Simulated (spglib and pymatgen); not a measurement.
Sm(FeP3)4: cubic, a = 7.7957 Å, b = 7.7957 Å, c = 7.7957 Å, α = 90.00°, β = 90.00°, γ = 90.00°.

Problem. Give the spacings of the planes (3 2 -2) and (213) and the angle between them.

Solution. d(3 2 -2) = 1.891 Å, d(213) = 2.083 Å, angle between normals 82.6°; both lie in the zone [8 -13 -1].

Problem. Give the spacings of the planes (312) and (-1 1 1) and the angle between them.

Solution. d(312) = 2.083 Å, d(-1 1 1) = 4.501 Å, angle between normals 90.0°; both lie in the zone [-1 -5 4].

Problem. Compute d for (0 -1 1) and (101) and their interplanar angle.

Solution. d(0 -1 1) = 5.512 Å, d(101) = 5.512 Å, angle between normals 60.0°; both lie in the zone [-1 1 1].

Coordinates from mp-1105927 of the Materials Project (computed, not measured). (spglib and pymatgen; tolerance 0.01 Å.)
